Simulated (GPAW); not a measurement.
# N K-edge XANES of wurtzite (GaN)₁₋ₓ(InN)ₓ at x = 0.125

Aim: the N K edge in wurtzite (GaN)₁₋ₓ(InN)ₓ at x = 0.125, one member of a composition series.

Method: X-ray absorption from dipole matrix elements to empty bands, plane-wave PAW PBE, in GPAW 26.7.0.

**1. The starting structure**

The cell holds 16 atoms: 7 Ga, 8 N and 1 In. Its edges and angles: a = 6.467 Å, b = 5.601 Å, c = 5.250 Å, α = 90.0°, β = 90.0°, γ = 90.0°. 16-atom wurtzite cell, 1 of 8 Ga sites taken by In at random, lattice constants typed for the ends and interpolated (Vegard).

Coordinates:

```xyz
16
Lattice="6.4670 0.0000 0.0000 0.0000 5.6006 0.0000 0.0000 0.0000 5.2497" Properties=species:S:1:pos:R:3 pbc="T T T"
Ga    6.4669    0.0145    5.2379
N     6.4667    1.8629    0.6483
Ga    6.4624    1.8669    2.6480
N     6.4621    0.0164    3.2669
Ga    1.6203    2.7933    5.2415
N     1.6056    4.6641    0.6340
Ga    1.6175    4.6880    2.6339
N     1.6367    2.8046    3.2655
Ga    3.2258    5.5997    5.2420
N     3.2310    1.8585    0.6582
Ga    3.2415    1.8624    2.6175
N     3.2548    0.0115    3.2785
Ga    4.8482    2.7984    5.2408
N     4.8289    4.6616    0.6519
In    4.8543    4.6899    2.6246
N     4.8587    2.7916    3.2810
```

**2. Relaxation**

The cell was built by hand, so its atoms are relaxed first: near-edge features follow bond lengths closely.

The input, relax.py:

```python
import numpy as np
from ase import Atoms
from ase.parallel import parprint, paropen
from gpaw import GPAW, PW, FermiDirac, Mixer, MixerDif, setup_paths
from ase.optimize import BFGS

atoms = Atoms('GaNGaNGaNGaNGaNGaNGaNInN',
    cell=[[6.467, 0, 0],
     [0, 5.600586, 0],
     [0, 0, 5.24975]],
    scaled_positions=[[0.999979, 0.002592, 0.997737],
     [0.999956, 0.332618, 0.123488],
     [0.999289, 0.333344, 0.504401],
     [0.999245, 0.002934, 0.622296],
     [0.250552, 0.498745, 0.998423],
     [0.24827, 0.832779, 0.120761],
     [0.250116, 0.837051, 0.501724],
     [0.253089, 0.500767, 0.622034],
     [0.498802, 0.999841, 0.998523],
     [0.499616, 0.331841, 0.125368],
     [0.501234, 0.332536, 0.498593],
     [0.503286, 0.002054, 0.624513],
     [0.74968, 0.499663, 0.998291],
     [0.746699, 0.832341, 0.124179],
     [0.750627, 0.837402, 0.499952],
     [0.751313, 0.498456, 0.624984]],
    pbc=True)
atoms.calc = GPAW(legacy_gpaw=True, mode=PW(500, force_complex_dtype=True), xc='PBE', setups={},
    kpts={'size': (3, 3, 3), 'gamma': True}, occupations=FermiDirac(0.08),
    charge=0, mixer=Mixer(0.1, 5, 50), maxiter=150,
    convergence={'density': 0.0001, 'eigenstates': 1e-6}, txt='relax.txt')
steps = []
opt = BFGS(atoms, logfile='-')
opt.attach(lambda: steps.append([atoms.get_potential_energy(), float(np.linalg.norm(atoms.get_forces(), axis=1).max())]))
done = opt.run(fmax=0.05, steps=30)
out = dict(done=bool(done), steps=steps, frac=atoms.get_scaled_positions().tolist())
import json
with paropen('out.json', 'w') as f:
    json.dump(out, f)
```

The run is started by

```sh
$ OMP_NUM_THREADS=1 mpirun -n 4 gpaw python relax.py
```

Numbers of over 12 decimals in the logs are rounded to 6 here.

Output:

```text
Input parameters:
  convergence: {density: 0.0001,
                eigenstates: 1e-06}
  kpts: {gamma: True,
         size: (3, 3, 3)}
  maxiter: 150
  mixer: {backend: pulay,
          beta: 0.1,
          method: separate,
          nmaxold: 5,
          weight: 50}
  mode: {ecut: 500.0,
         force_complex_dtype: True,
         name: pw}
  occupations: {fixmagmom: False,
                name: fermi-dirac,
[...]
Forces in eV/Ang:
[...]
14 In   -0.00395   -0.03511   -0.03415
 15 N    -0.01773   -0.01960    0.01004
Step     Time          Energy          fmax
BFGS:    0 02:26:54      -89.909661        3.404861
BFGS:    1 02:27:11      -90.356150        2.009200
BFGS:    2 02:27:27      -90.652054        0.518605
BFGS:    3 02:27:44      -90.685393        0.318985
[...]
BFGS:    8 02:28:41      -90.706095        0.061051
BFGS:    9 02:28:48      -90.706398        0.049135
[key lines of the parts left out:]
Converged after 4 iterations.
Dipole moment: (-8.850992, -1.961442, -6.889535) |e|*Ang
Free energy:    -90.706398
Fermi level: 7.34481
```

Wall time 2.4 min (4 MPI ranks of Arm Neoverse V1, shared host); peak memory 0.3 GiB; 9.6 min of CPU time.

In 9 steps the energy fell by 797 meV (energies extrapolated to zero smearing) and the largest force to 0.049 eV/Å. Atom 14 (N; the text counts from 1, the script from 0) is among those that moved most, by 0.16 Å.

**3. The field without a hole**

The ground state comes first: it tells whether the system has a gap, which decides how the excited electron is treated.

The input, scf.py:

```python
import numpy as np
from ase import Atoms
from ase.parallel import parprint, paropen
from gpaw import GPAW, PW, FermiDirac, Mixer, MixerDif, setup_paths
from gpaw.test import gen
setup_paths.insert(0, '.')
gen('N', name='nch1s', xcname='PBE', corehole=(1, 0, 0), write_xml=True)
from gpaw.mpi import world
world.barrier()

atoms = Atoms('GaNGaNGaNGaNGaNGaNGaNInN',
    cell=[[6.467, 0, 0],
     [0, 5.600586, 0],
     [0, 0, 5.24975]],
    scaled_positions=[[0.0042553, 0.0030428, 0.0001471],
     [0.0018839, 0.3344439, 0.1258899],
     [0.0063588, 0.3345531, 0.5008239],
     [0.0159742, 0.0104707, 0.6292186],
     [0.2499647, 0.5012803, 0.000034],
     [0.2493852, 0.8314773, 0.125829],
     [0.2503676, 0.8344866, 0.4997877],
     [0.2508838, 0.5062359, 0.6254013],
     [0.4944624, 0.0028737, 0.9999169],
     [0.4978912, 0.3342316, 0.1256591],
     [0.4951199, 0.3342831, 0.5005617],
     [0.484948, 0.0102617, 0.628908],
     [0.7498735, 0.4928758, 0.9999364],
     [0.7493221, 0.8331387, 0.0947136],
     [0.7505228, 0.8334665, 0.5013701],
     [0.7506009, 0.4756669, 0.6275553]],
    pbc=True)
atoms.calc = calc = GPAW(legacy_gpaw=True, mode=PW(500, force_complex_dtype=True), xc='PBE', setups={1: 'nch1s'},
    kpts={'size': (4, 5, 5), 'gamma': True}, occupations=FermiDirac(0.05),
    charge=0, mixer=Mixer(0.1, 5, 50), maxiter=150,
    convergence={'density': 0.0001, 'eigenstates': 1e-6}, txt='scf.txt')
energy = atoms.get_potential_energy() + calc.get_reference_energy()
ef = calc.get_fermi_level()
out = dict(energy=energy, fermi=ef, forces=atoms.get_forces().tolist())
parprint(f'all-electron energy {energy:.4f} eV, Fermi level {ef:.4f} eV')
ev = np.array([[calc.get_eigenvalues(k, s) for k in range(len(calc.get_ibz_k_points()))] for s in range(calc.get_number_of_spins())])
out['homo'], out['lumo'], out['counts'] = ev[ev < ef].max(), ev[ev > ef].min(), sorted(set((ev < ef).sum((0, 2)).tolist()))
out['filled'] = (ev[:, 0] < ef).sum(1).tolist()
import json
with paropen('out.json', 'w') as f:
    json.dump(out, f)
```

The run is started by

```sh
$ OMP_NUM_THREADS=1 mpirun -n 4 gpaw python scf.py
```

Output:

```text
Input parameters:
  convergence: {density: 0.0001,
                eigenstates: 1e-06}
  kpts: {gamma: True,
         size: (4, 5, 5)}
  maxiter: 150
  mixer: {backend: pulay,
          beta: 0.1,
          method: separate,
          nmaxold: 5,
          weight: 50}
  mode: {ecut: 500.0,
         force_complex_dtype: True,
         name: pw}
  occupations: {fixmagmom: False,
                name: fermi-dirac,
                width: 0.05}
  setups: {1: nch1s}
  xc: PBE

Initialize ...

[... PAW data sets ...]

Reference energy: -542021.892490  # eV

Spin-paired calculation

[... convergence settings ...]
Symmetries present (total): 1
  [... symmetry matrices ...]

100 k-points: 4 x 5 x 5 Monkhorst-Pack grid + [1/8,0.000000,0.000000]
51 k-points in the irreducible part of the Brillouin zone
       k-points in crystal coordinates                weights
   0:     0.00000000    0.00000000    0.00000000          1/100
   1:     0.00000000    0.00000000    0.20000000          2/100
   2:     0.00000000    0.00000000    0.40000000          2/100
   3:     0.00000000    0.20000000   -0.40000000          2/100
   4:     0.00000000    0.20000000   -0.20000000          2/100
   5:     0.00000000    0.20000000    0.00000000          2/100
   6:     0.00000000    0.20000000    0.20000000          2/100
   7:     0.00000000    0.20000000    0.40000000          2/100
   8:     0.00000000    0.40000000   -0.40000000          2/100
   9:     0.00000000    0.40000000   -0.20000000          2/100
          ...
  50:     0.50000000    0.40000000    0.40000000          2/100

Wave functions: Plane wave expansion
  Cutoff energy: 500.000 eV
  Number of coefficients (min, max): 4804, 4864
  Pulay-stress correction: 0.000000 eV/Ang^3 (de/decut=0.000000)
  Using FFTW library
  Wavefunction extrapolation:
    Improved wavefunction reuse through dual PAW basis

Occupation numbers: Fermi-Dirac:
  width: 0.0500  # eV

Eigensolver
   Davidson(niter=2)

Densities:
  Coarse grid: 35*30*28 grid
  Fine grid: 70*60*56 grid
  Total Charge: 0.000000

Density mixing:
  Method: separate
  Backend: pulay
  Linear mixing parameter: 0.1
  old densities: 5
  Width of damping distribution: 1.1
  Damping of long wavelength oscillations: 50

[... Hamiltonian set-up ...]
Number of atoms: 16
Number of atomic orbitals: 69
Number of bands in calculation: 49
Number of valence electrons: 74
Bands to converge: occupied

... initialized

Initializing position-dependent things.

Density initialized from atomic densities
Creating initial wave functions:
  49 bands from LCAO basis set

Positions:
   0 Ga     0.027519    0.017041    0.000772    ( 0.0000,  0.0000,  0.0000)
   1 N      0.012183    1.873082    0.660891    ( 0.0000,  0.0000,  0.0000)
   2 Ga     0.041122    1.873693    2.629200    ( 0.0000,  0.0000,  0.0000)
   3 N      0.103305    0.058642    3.303240    ( 0.0000,  0.0000,  0.0000)
   4 Ga     1.616522    2.807463    0.000178    ( 0.0000,  0.0000,  0.0000)
   5 N      1.612774    4.656760    0.660571    ( 0.0000,  0.0000,  0.0000)
   6 Ga     1.619127    4.673614    2.623760    ( 0.0000,  0.0000,  0.0000)
[...]
13 N      4.845866    4.666065    0.497223    ( 0.0000,  0.0000,  0.0000)
  14 In     4.853631    4.667901    2.632068    ( 0.0000,  0.0000,  0.0000)
  15 N      4.854136    2.664013    3.294508    ( 0.0000,  0.0000,  0.0000)

Unit cell:
           periodic     x           y           z      points  spacing
  1. axis:    yes    6.467000    0.000000    0.000000    35     0.1848
  2. axis:    yes    0.000000    5.600586    0.000000    30     0.1867
  3. axis:    yes    0.000000    0.000000    5.249750    28     0.1875

  Lengths:   6.467000   5.600586   5.249750
  Angles:   90.000000  90.000000  90.000000

Effective grid spacing dv^(1/3) = 0.1863

iter:   1  -104.059922
iter:   2   -97.406370   -1.07  -0.62
iter:   3   -90.764805   -0.30  -0.73
iter:   4   -90.903523   -1.26  -1.19
iter:   5   -90.740430   -2.19  -1.53
iter:   6   -90.734943   -3.30  -2.40
iter:   7   -90.734640c  -3.90  -2.70
iter:   8   -90.737029c  -3.63  -2.80
iter:   9   -90.735580c  -3.45  -2.75
iter:  10   -90.734694c  -4.57  -2.87
iter:  11   -90.734617c  -4.98  -3.34
iter:  12   -90.734688c  -4.95  -3.53
iter:  13   -90.734568c  -5.25  -3.38
iter:  14   -90.734569c  -6.21c -3.96
iter:  15   -90.734569c  -6.69c -4.10c

Converged after 15 iterations.

Dipole moment: (-8.851701, -1.959692, -6.892729) |e|*Ang

Energy contributions relative to reference atoms: (reference = -542021.892490)

Kinetic:       +235.403832
Potential:     -200.238109
External:        +0.000000
XC:            -125.903882
Entropy (-ST):   -0.000000
Local:           +0.003589
SIC:             +0.000000
--------------------------
Free energy:    -90.734569
Extrapolated:   -90.734569

Showing only first 2 kpts
 Kpt  Band  Eigenvalues  Occupancy
  0    35      6.53532    2.00000
  0    36      6.58249    2.00000
  0    37      8.03705    0.00000
  0    38     10.50491    0.00000

  1    35      6.42720    2.00000
  1    36      6.47824    2.00000
  1    37      8.97751    0.00000
  1    38     10.55058    0.00000

Fermi level: 7.33253

Gap: 1.455 eV
Transition (v -> c):
  (s=0, k=0, n=36, [0.00, 0.00, 0.00]) -> (s=0, k=0, n=37, [0.00, 0.00, 0.00])
No difference between direct/indirect transitions

Forces in eV/Ang:
  0 Ga    0.00383    0.00142    0.01095
  1 N    -0.02561   -0.00102   -0.00092
  2 Ga   -0.00385   -0.00663   -0.01282
  3 N    -0.01627   -0.01389    0.00846
  4 Ga   -0.00308    0.00550    0.03338
  5 N     0.01825    0.04825    0.00827
  6 Ga   -0.00126   -0.01306    0.00033
[...]
13 N     0.00964   -0.02219   -0.02128
 14 In   -0.00648   -0.03160   -0.03168
 15 N    -0.00620   -0.01989    0.01354
Scalar-relativistic atomic PBE calculation for N (Nitrogen, Z=7)
Core hole in 1s state (1s occupation: 2.0)
300 radial gridpoints.
|------------------------------------------------|
|------------------------------------------------|
[... the atom generator's iteration count ...]

Energy contributions:
-------------------------
Kinetic:      +54.339986
XC:            -6.566540
Potential:   -102.225710
-------------------------
Total:        -54.452265

state      eigenvalue         ekin         rmax
-----------------------------------------------
1s^2.0 :   -14.137683    22.057244        0.148
2s^2.0 :    -0.682897     2.376541        1.013
2p^3.0 :    -0.260504     1.824138        0.974
-----------------------------------------------
(units: Bohr and Hartree)

Generating PAW setup
Kinetic energy of the core from tauc = 44.141722
Cutoffs:
rc(s)=1.140
rc(p)=1.000
rc(d)=1.090
rc(vbar)=1.120
rc(comp)=1.090
rc(nct)=1.140

Kinetic energy of the core states: 44.114489
Charge: 0.0
Core electrons: 2.0
Valence electrons: 5.0
Pseudo-core charge: 0.012446
Shape function alpha=8.417
Pseudo-electron charge 5.019651
state    eigenvalue         norm
--------------------------------
2s(2) :    -0.682897     1.073459
*s    :     0.317103
2p(3) :    -0.260504     0.953429
*p    :     0.739496
*d    :     0.000000
--------------------------------

Diagonalizing with gridspacing h=0.050

state   all-electron     PAW
-------------------------------
2s:      -0.682897    -0.683965
2p:      -0.260504    -0.262602
*d:                    0.047814
*f:                    0.075943
-------------------------------
all-electron energy -542112.6271 eV, Fermi level 7.3325 eV
```

Elapsed: 82 s, on 4 MPI ranks; peak memory 0.36 GiB.

The mesh shows a gap of 1.45 eV. The excited electron is kept all the same, so that all members of the series, with or without a gap, are treated alike.

**4. Cell without a hole, the energy reference**

The photon energy needs a difference of total energies, so the cell and mesh of the coming hole run are first run without a hole.

Edit scf.py of step 3 so:

```diff
@@ -32,3 +32,3 @@
 atoms.calc = calc = GPAW(legacy_gpaw=True, mode=PW(500, force_complex_dtype=True), xc='PBE', setups={1: 'nch1s'},
-    kpts={'size': (4, 5, 5), 'gamma': True}, occupations=FermiDirac(0.05),
+    kpts={'size': (3, 3, 3), 'gamma': True}, occupations=FermiDirac(0.02),
     charge=0, mixer=Mixer(0.1, 5, 50), maxiter=150,
```

Output:

```text
Input parameters:
  convergence: {density: 0.0001,
                eigenstates: 1e-06}
  kpts: {gamma: True,
         size: (3, 3, 3)}
  maxiter: 150
  mixer: {backend: pulay,
          beta: 0.1,
          method: separate,
          nmaxold: 5,
          weight: 50}
  mode: {ecut: 500.0,
         force_complex_dtype: True,
         name: pw}
  occupations: {fixmagmom: False,
                name: fermi-dirac,
[...]
2s(2) :    -0.682897     1.073459
*s    :     0.317103
2p(3) :    -0.260504     0.953429
*p    :     0.739496
*d    :     0.000000
--------------------------------

Diagonalizing with gridspacing h=0.050

state   all-electron     PAW
-------------------------------
2s:      -0.682897    -0.683965
2p:      -0.260504    -0.262602
*d:                    0.047814
*f:                    0.075943
-------------------------------
all-electron energy -542112.5988 eV, Fermi level 7.4395 eV
[key lines of the parts left out:]
Converged after 14 iterations.
Dipole moment: (-8.851130, -1.961359, -6.888867) |e|*Ang
Free energy:    -90.706303
Fermi level: 7.43947
```

Run time: 27 s. Hardware: 4 MPI ranks; peak memory 0.28 GiB.

Reference energy: -542112.599 eV with the cores included.

[end of part 1 of 3]

[Banner, clock and machine lines of the logs are left out without a mark of their own.]

[Logs are printed without paths, hosts, clocks, repeated set-up lines and the standing remarks that a program may print on its own settings, such as how far it seeks lower states.]

[Hosts, paths, dates, database ids (printed as entryN), source tags and the programs' standing remarks are cut or masked in the printed files.]

[Lists of maxima count a maximum above −3 eV only where it reaches 4 % of the highest in the window and stands out from its surroundings by 2 % of it (1.5 % where it reaches 55 %); shoulders and weaker maxima are passed over, and of the rest the first, up to two pre-edge ones and the few strongest are named.]
